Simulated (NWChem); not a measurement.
```csv
,SMILES,formula,geometry optimised at
A,Cl[C]([GeH3])=C,C2H5ClGe,PBE0/def2-SVP
B,CN[SiH2]C,C2H9NSi,B3LYP/6-31G* (spherical d)
C,[Al]([NH2])([Cl])[CH]=C,C2H5AlClN,PBE0/def2-SVP
D,[O]=[Ti]([F])[F],TiOF2,PBE0/def2-SVP
```

Question: Rank by dipole moment, lowest first, as NWChem gives it at TPSS/aug-pcseg-1. Flexible species stand in one conformer each, which need not be the lowest.

Answer: B (0.88 D), A (1.42 D), D (2.19 D), C (2.47 D)
